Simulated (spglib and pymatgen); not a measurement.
# LuCoO₃ in Pnma

Space group Pnma (No. 62); a = 5.4503 Å, b = 7.3056 Å, c = 5.0672 Å, α = 90.00°, β = 90.00°, γ = 90.00°

| atom | site | symmetry | x | y | z |
|---|---|---|---|---|---|
| Lu | 4c | .m. | 0.0800 | 0.2500 | 0.4759 |
| Co | 4a | -1 | 0.0000 | 0.0000 | 0.0000 |
| O | 8d | 1 | 0.3054 | 0.0561 | 0.1868 |
| O | 4c | .m. | 0.0373 | 0.7500 | 0.1148 |

In the conventional cell, repeated periodically, the Lu atom at (0.0800, 0.2500, 0.4759) of the first cell is removed; no atom relaxes.

Task: What space group results, and how do the sites split?

Result: Monoclinic, point group m (order 2, from 8), Pearson symbol mP19. (No energy is implied.) Sites in one of the equivalent settings:

Space group Pm (No. 6); a = 5.0672 Å, b = 7.3056 Å, c = 5.4503 Å, α = 90.00°, β = 90.00°, γ = 90.00°

```json
[
 {"atom": "Lu", "site": "1b", "symmetry": "m", "x": "0.0241", "y": "0.5000", "z": "0.5800"},
 {"atom": "Lu", "site": "1a", "symmetry": "m", "x": "0.9759", "y": "0.0000", "z": "0.4200"},
 {"atom": "Lu", "site": "1a", "symmetry": "m", "x": "0.5241", "y": "0.0000", "z": "0.9200"},
 {"atom": "Co", "site": "2c", "symmetry": "1", "x": "0.5000", "y": "0.2500", "z": "0.5000"},
 {"atom": "Co", "site": "2c", "symmetry": "1", "x": "0.0000", "y": "0.2500", "z": "0.0000"},
 {"atom": "O", "site": "2c", "symmetry": "1", "x": "0.8132", "y": "0.1939", "z": "0.6946"},
 {"atom": "O", "site": "2c", "symmetry": "1", "x": "0.1868", "y": "0.3061", "z": "0.3054"},
 {"atom": "O", "site": "2c", "symmetry": "1", "x": "0.3132", "y": "0.3061", "z": "0.8054"},
 {"atom": "O", "site": "2c", "symmetry": "1", "x": "0.6868", "y": "0.1939", "z": "0.1946"},
 {"atom": "O", "site": "1a", "symmetry": "m", "x": "0.3852", "y": "0.0000", "z": "0.5373"},
 {"atom": "O", "site": "1b", "symmetry": "m", "x": "0.6148", "y": "0.5000", "z": "0.4627"},
 {"atom": "O", "site": "1b", "symmetry": "m", "x": "0.8852", "y": "0.5000", "z": "0.9627"},
 {"atom": "O", "site": "1a", "symmetry": "m", "x": "0.1148", "y": "0.0000", "z": "0.0373"}
]
```

Structure: Materials Project mp-550950, relaxed with DFT. Worked out with spglib and pymatgen to 0.01 Å.
